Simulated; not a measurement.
Job for the program: R-B3LYP-D3(BJ)/def2-TZVP on C5H5Cl (SMILES C#C/C(Cl)=C\C).

Input for the program:
```yaml
crystal:
  periodic: [false, false, false]
  atoms:
    - {symbol: C, position_ang: [2.38610615, -0.80920209, -0.03679546]}
    - {symbol: C, position_ang: [1.47984477, -0.02203047, -0.07960423]}
    - {symbol: C, position_ang: [0.47186827, 0.96131511, -0.13195700]}
    - {symbol: Cl, position_ang: [1.08409222, 2.58574095, -0.34234043]}
    - {symbol: C, position_ang: [-0.83665275, 0.73314173, -0.03564038]}
    - {symbol: C, position_ang: [-1.43253817, -0.62013637, 0.14454606]}
    - {symbol: H, position_ang: [3.15698790, -1.51995446, -0.00210479]}
    - {symbol: H, position_ang: [-1.52415204, 1.56456311, -0.08805626]}
    - {symbol: H, position_ang: [-2.11929178, -0.83525949, -0.67380250]}
    - {symbol: H, position_ang: [-0.66131738, -1.38498004, 0.17435192]}
    - {symbol: H, position_ang: [-2.00494718, -0.65319801, 1.07140306]}
basis:
  gaussian:
    orbitals: def2-TZVP
hamiltonian:
  xc: b3lyp
  dispersion: d3bj
relax: {f_tol: 0.003, max_steps: 120}
scf: {lower_state_search: off}
```

**Question.** What total energy does the run end on?

**Answer.** -653.7742 hartree.

**Question.** How many basis functions does it have, and what does it roughly cost on one machine?

**Answer.** 222 functions; very roughly 100 core-seconds.
